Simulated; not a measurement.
**Quick settings and what they miss: Cs₂RbIrF₆ (P1, 10 atoms in the cell)**

Self-consistent single point.

```
CELL_PARAMETERS angstrom
      0.00000     4.72468     4.72468
      4.72468     0.00000     4.72468
      4.72468     4.72468     0.00000
ATOMIC_POSITIONS crystal
  Cs 0.75087 0.74963 0.74560
  Cs 0.25409 0.23586 0.25011
  Rb 0.50098 0.50051 0.51041
  Ir 0.99673 0.00929 0.99527
  F  0.77669 0.22185 0.21162
  F  0.21113 0.78635 0.79575
  F  0.22174 0.77525 0.21435
  F  0.78607 0.21526 0.78186
  F  0.22326 0.20906 0.78701
  F  0.77844 0.79695 0.20802
```

Level of theory: PBEsol, default PAW files made with PBE (plane waves).

Base settings: basis.ecutwfc = 420 eV; kpoints.mp_grid.grid = 4 4 4; hamiltonian.xc = pbesol; hamiltonian.pseudopotentials = {kind: paw} (the program's default PAW files); scf.occupations.method = fixed.

Tight run (finer mesh or higher cutoff; not a proven limit): basis.ecutwfc: 420 eV → 590 eV; kpoints.mp_grid.grid: 4 4 4 → 6 6 6; scf.convergence.dr2_threshold: default (1e-07 eV) → 1e-09 eV. It gave top of the valence band (on the code's own zero) 5.93 eV; gap on the k-point mesh 2.12 eV; pressure -2.26 GPa; largest force (vector length) 1.523 eV/Å.

Quick runs, as changes from the base:
- A: the base itself
- B: basis.ecutwfc: 420 eV → 210 eV; hamiltonian.xc: pbesol → lda [LDA (PW92)]
- C: basis.ecutwfc: 420 eV → 210 eV; kpoints.mp_grid.grid: 4 4 4 → 2 2 2
- D: basis.ecutwfc: 420 eV → 250 eV; kpoints.mp_grid.grid: 4 4 4 → 3 3 3; kpoints.mp_grid.shift: default → 0.5 0.5 0.5

Dashes: energy of B, another energy zero.

Gaps are read on each run's own mesh, which may miss the band edges.

† marks runs with another functional, U, potentials or spin treatment: their distance from the tight run is not a convergence error alone.

The count of work is k-points × plane waves × bands × iterations; it is no time. 

Pressures in the table are the program's without its Pulay estimate, at a fixed set of plane waves; the tight run's value above holds the estimate.

The starting cell comes from a database of computed structures (which also holds hypothetical and non-ambient phases and stackings), without a prior relaxation at this level. Its atoms were displaced at random from the sites of space group no. 225. Spin-orbit coupling is off. In the base run, forces exceed 1 eV/Å.

```
run  energy less tight (meV/atom)  pressure less tight (GPa)  largest miss in a force vector (eV/Å)  gap on the mesh less tight (eV)  count of work / tight
---  ----------------------------  -------------------------  -------------------------------------  -------------------------------  ---------------------
A                             3.8                      -0.37                                  0.001                           -0.001                   0.15
B†                              –                    -165.97                                  1.122                           -0.075                  0.068
C                          5780.9                    -162.05                                  0.918                            0.037                  0.015
D                          1890.4                     -69.30                                  0.487                            0.034                  0.031
```

Among the runs at the tight run's level, the energy misses run from 3.8 to 5780.9 meV/atom.

Left out of this page: 2 runs of the series outside the window shown, repeating another row's setting, or not comparable.

Keys are those of the program.
